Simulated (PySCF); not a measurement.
Gas-phase reaction: 2 GaF3 + Br2 → 2 GaBr + 3 F2

Energies from PySCF (xtb for GFN2), thermal terms from the rigid-rotor harmonic-oscillator model, ideal gas at 1 bar. † marks an energy on the PBE0/def2-TZVP geometry and frequencies; other levels use their own. MP2 and CCSD(T) freeze the core. 6-31G* has spherical d functions here. All species are closed-shell singlets. B3LYP is the form with VWN-RPA correlation. Br, Ga: all electrons, no relativistic terms. MP2 isn't extrapolated to the basis-set limit; its ΔH°(298 K) is 1814.2 kJ in def2-SVP and 1835.2 kJ in def2-TZVPP. CCSD(T) isn't extrapolated to the basis-set limit; its ΔH°(298 K) is 1686.5 kJ in def2-SVP and 1716.3 kJ in def2-TZVPP. The harmonic model lacks anharmonicity and excited electronic states, which grow with temperature; levels with a mode under 35 cm⁻¹ are left out.

```json
[
 {"level": "B3LYP/6-31G*", "ΔE electronic, kJ": "1552", "ΔH°(298 K), kJ": "1546", "ΔS°(298 K), J/K": "280", "ΔG°(1800 K), kJ": "1064"},
 {"level": "BLYP/def2-TZVP†", "ΔE electronic, kJ": "1545", "ΔH°(298 K), kJ": "1539", "ΔS°(298 K), J/K": "279", "ΔG°(1800 K), kJ": "1060"},
 {"level": "CCSD(T)/def2-SVP†", "ΔE electronic, kJ": "1693", "ΔH°(298 K), kJ": "1687", "ΔS°(298 K), J/K": "279", "ΔG°(1800 K), kJ": "1208"},
 {"level": "GFN2-xTB", "ΔE electronic, kJ": "1471", "ΔH°(298 K), kJ": "1466", "ΔS°(298 K), J/K": "249", "ΔG°(1800 K), kJ": "1046"},
 {"level": "HF/6-31G*", "ΔE electronic, kJ": "1754", "ΔH°(298 K), kJ": "1749", "ΔS°(298 K), J/K": "286", "ΔG°(1800 K), kJ": "1258"},
 {"level": "HF/def2-TZVP†", "ΔE electronic, kJ": "1822", "ΔH°(298 K), kJ": "1816", "ΔS°(298 K), J/K": "279", "ΔG°(1800 K), kJ": "1337"},
 {"level": "M06-2X/def2-TZVP†", "ΔE electronic, kJ": "1777", "ΔH°(298 K), kJ": "1770", "ΔS°(298 K), J/K": "279", "ΔG°(1800 K), kJ": "1292"},
 {"level": "MP2/def2-SVP†", "ΔE electronic, kJ": "1820", "ΔH°(298 K), kJ": "1814", "ΔS°(298 K), J/K": "279", "ΔG°(1800 K), kJ": "1336"},
 {"level": "PBE/def2-TZVP†", "ΔE electronic, kJ": "1577", "ΔH°(298 K), kJ": "1571", "ΔS°(298 K), J/K": "279", "ΔG°(1800 K), kJ": "1092"},
 {"level": "LDA/def2-TZVP†", "ΔE electronic, kJ": "1680", "ΔH°(298 K), kJ": "1674", "ΔS°(298 K), J/K": "279", "ΔG°(1800 K), kJ": "1195"}
]
```
ΔH° is lowest at GFN2-xTB and highest at HF/def2-TZVP†. No reference value is set beside these.
